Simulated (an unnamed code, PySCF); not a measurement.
CCl2F2, triplet, at the geometry of the source list (a higher spin typed on purpose: for a closed-shell molecule this is an excited state). Base run: MP2/def2-SVPD (PySCF).

Input for PySCF:
```python
from pyscf import gto, scf, mp

mol = gto.Mole()
mol.atom = '''
    F    -0.063700   -0.925900   -1.022100
    C    -0.007300   -0.080000    0.004100
    F    -0.094600   -0.813500    1.111400
    Cl   -1.373000    1.040800   -0.074700
    Cl    1.538700    0.778600   -0.018700
'''
mol.basis = 'def2-svpd'
mol.charge = 0
mol.spin = 2
mol.verbose = 4
mol.build()

mf = scf.UHF(mol)
mf.kernel()

pt = mp.MP2(mf)
pt.kernel()
print('E(MP2) = %.10f' % pt.e_tot)
```

The same geometry, method and basis name were run in the unnamed code and PySCF, at each program's defaults and at the settings that a row names. The base is PySCF at its defaults. Differences at the defaults can come from grids, fitting, cores and function types together. The rows with settings made alike still differ; the cause (another SCF solution, basis table, core potential or functional code) wasn't traced.

| code and settings | ΔE vs base (mEh) | basis functions | E (Eh) | SCF cycles | SCF-reference dipole (D) |
|---|---|---|---|---|---|
| PySCF, defaults (exact integrals, spherical functions, all electrons correlated) | 0.000 | 120 | -1155.85819 | 17 | 0.40 |
| unnamed code, defaults (factorised integrals, spherical functions, frozen core) | 34.434 | 120 | -1155.82376 | - | - |
| PySCF, frozen core | 28.209 | 120 | -1155.82998 | 17 | 0.40 |
| unnamed code, high accuracy, frozen core | 34.430 | 120 | -1155.82376 | - | - |

Open shells are given as the SCF converged; they aren't shown to be the lowest states, and a large step between rows can be another state.
